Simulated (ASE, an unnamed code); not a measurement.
One thermal frame of Li2O (antifluorite type), a model cell with F and charge-balancing vacancies on random sites, cell Li62O30F2, with the crystal as the starting point [in the CHGNet run: it stayed crystalline; mean temperature 681 K (target 700 K); density 1.82 g/cm³, volume +9 % from the start crystal's; mean pressure 1.0 GPa against a target of 0], 700 K, computed in the unnamed code (plane waves, PAW) at several levels on the same positions and k-sampling (Γ only); no spin polarisation or spin-orbit coupling.

Warnings of the HSE06 run: stress exchange threshold loose, stress scf threshold loose. Warnings of the PBE0 run: stress exchange threshold loose, stress scf threshold loose. 

The frame comes from MD with CHGNet (ASE). The base level is PBE (cutoff 420 eV), whose static pressure on this k-sampling is -0.7 GPa. On the run's last frame a denser k-mesh moved the forces by 0.003 eV/Å rms, the static pressure by -0.02 GPa and the free energy by -2 meV/atom, which is about how far such values are converged. That check is the base level's; hybrids converge more slowly with the size of the cell. Differences between levels on one k-sampling err less than the absolute values. Cutoffs of the other levels: 500 eV for r2SCAN, the files' default (420 eV for most) otherwise. Volume per atom 9.19 Å³.

```tsv
level	static pressure less the base's (GPa)	rms force change from the base (eV/Å)	gap at the supercell's Γ (eV)	cost
PBE	0	0	3.28	(base)
r2SCAN	[?]	[?]	3.84	roughly 50 core-seconds
HSE06	[?]	0.03	[?]	around 2.8 core-minutes (rough)
PBEsol	[?]	0.02	[?]	around 10 core-seconds (rough)
LDA	[?]	0.06	3.21	very roughly 10 core-seconds
PBE0	[?]	[?]	[?]	roughly 2.8 core-minutes
```

Task: What belongs in the gaps?

Result: 
- r2SCAN, static pressure less the base's (GPa): -2.3
- r2SCAN, rms force change from the base (eV/Å): 0.03
- HSE06, static pressure less the base's (GPa): -2.7
- HSE06, gap at the supercell's Γ (eV): 4.74
- PBEsol, static pressure less the base's (GPa): -1.9
- PBEsol, gap at the supercell's Γ (eV): 3.21
- LDA, static pressure less the base's (GPa): -5.7
- PBE0, static pressure less the base's (GPa): -2.6
- PBE0, rms force change from the base (eV/Å): 0.03
- PBE0, gap at the supercell's Γ (eV): 5.48

The unnamed code is a program for electronic structure.
